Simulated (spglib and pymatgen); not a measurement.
Space group R-3m, hexagonal axes (No. 166); a = b = 8.5975 Å, c = 12.5225 Å, α = β = 90.00°, γ = 120.00°

```csv
atom,site,symmetry,x,y,z
Pr,6c,3m,0.0000,0.0000,0.3410
Fe,18h,.m,0.5017,0.0034,0.1572
Fe,6c,3m,0.0000,0.0000,0.0961
Fe,9d,.2/m,0.5000,0.5000,0.5000
Fe,18f,.2,0.0000,0.2885,0.0000
```

Question: How many optical modes are there at Γ, of which symmetry, and which show in IR and Raman spectra?

Answer: Point group -3m, 19 atoms in the primitive cell, 57 modes. Γ = 5A1g + 3A2g + 8Eg + 3A1u + 8A2u + 11Eu. Acoustic: A2u + Eu. IR active: 7A2u + 10Eu. Raman active: 5A1g + 8Eg. Silent: 3A2g + 3A1u. (Labels as in phonopy's character tables, standard setting.)

Coordinates from mp-880 of the Materials Project (computed, not measured). By spglib and pymatgen, symprec 0.01 Å.
